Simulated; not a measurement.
DFT, PBE, plane waves, the program's default PAW files: unreconstructed Si(100) slab of 4 layers, 1x1, N adatom, atoms displaced (Si4N), unrelaxed, 5 atoms. Basis and mesh were picked for this test and aren't claimed converged.

- cell: 3.84, 3.84, 15.67 Å; 90, 90, 90°
- distance to the nearest atom: 1.98 to 2.33 Å
- task: single point
- k mesh: 6×6×1
- hamiltonian.xc: pbe
- kind of files: paw
- scf.occupations.method: fermi_dirac
- scf.occupations.width: 0.05 eV
- scf.initial_density.chi_scale: 0.1
- output.forces: true
- binding of workers (--pin): off
- k-point pools (--kpoint-pools): 1
- memory maximum (--max-ram): 8GiB
- accuracy: medium (default)
- basis.precision: auto (default)
- basis.xc_grid: 2 (default)
- scf.eigensolver.kind: auto (default)
- scf.convergence.dr2_threshold: 1e-07 (default)
- scf.lower_state_search: light (default)
- k-points after symmetry: 20
- bands at the start: 16
- electrons: 21
- plane waves at Γ: 4525
- cutoff (eV): 420
- FFT grid: 27×27×108
- symmetry operations: 1

Settings of this run: scf.mixing.algorithm = auto, scf.mixing.preconditioner = kerker, scf.algorithm = auto; 4 threads.

```
iteration  dr2 (eV)    Hψ
---------  --------  ----
1            2.36e2  2772
2            7.24e1  1360
3            1.45e1  1038
4            3.32e0   756
5            5.80e0   625
6            2.55e0   437
7            1.46e0   388
8           5.10e-1   336
9           5.48e-2   363
10          8.66e-2   433
11          3.90e-2   419
12          1.86e-2   329
13          5.54e-3   367
14          3.26e-3   327
15          1.45e-3   328
16          5.43e-4   352
17          1.67e-4   351
18          5.91e-5   353
19          1.91e-4   375
20          2.45e-6   323
21          1.49e-5   401
22          1.23e-6   397
23          4.45e-6   410
24          1.43e-6   398
25          2.63e-7   327
26          3.26e-8  1176
```

It converged after 26 SCF iterations (all cycles of the run, searches included).

Problem. The cycle is slow. Which setting should be changed?

Solution. This is not unique; one that fits is scf.mixing.preconditioner = auto (default) (14 SCF iterations (all cycles of the run, searches included)) or scf.mixing.preconditioner = ldos (14 SCF iterations (all cycles of the run, searches included)), all else kept. The other changes of this size gave: scf.mixing.preconditioner = none (16); scf.mixing.preconditioner = local_kerker (18); scf.mixing.preconditioner = kerker_dos (25); scf.mixing.algorithm = broyden (26). With more settings changed, the fewest of all runs of this system: scf.mixing.preconditioner = auto (default), scf.algorithm = direct_min (8). The first change moves the result by: energy under 0.001 meV/atom, forces (largest component) 0.098 meV/Å. Counts are of single runs.

Keys are those of the program.
